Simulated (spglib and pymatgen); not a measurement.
NdP5: one structure

The cell below is in an arbitrary setting: basis, origin, orientation and order of atoms are not standard.

```
NdP5
1.0
    5.06784    -0.07576     6.43494
   -6.17446    -8.23304     5.42284
   -1.92145    -3.20903    -3.40951
Nd P
2 10
Direct
  0.56507   0.90412   0.09212
  0.76417   0.40412   0.80824
  0.52642   0.24407   0.33585
  0.01238   0.90412   0.25413
  0.80282   0.06417   0.56451
  0.12292   0.74407   0.20471
  0.31686   0.40412   0.64623
  0.23291   0.18452   0.19248
  0.20632   0.56417   0.69565
  0.09633   0.12372   0.70788
  0.79371   0.62372   0.31408
  0.53553   0.68452   0.58628
```

**Question.** What is the symmetry of this crystal? Give space group, standard cell and sites.

**Answer.** Monoclinic, point group 2/m, Pearson symbol mP12; the primitive cell holds 12 atoms. Sites, in one of the equivalent choices of origin:

Space group P2₁/m (No. 11); a = 5.061 Å, b = 9.565 Å, c = 5.463 Å, α = γ = 90.00°, β = 102.15°

| atom | site | symmetry | x | y | z |
|---|---|---|---|---|---|
| Nd | 2e | m | 0.0085 | 0.7500 | 0.3496 |
| P | 2e | m | 0.7062 | 0.2500 | 0.0978 |
| P | 4f | 1 | 0.3862 | 0.0899 | 0.0483 |
| P | 4f | 1 | 0.2956 | 0.0304 | 0.4013 |

Coordinates from mp-7332 of the Materials Project (computed, not measured). Analysis: spglib and pymatgen, 0.01 Å.
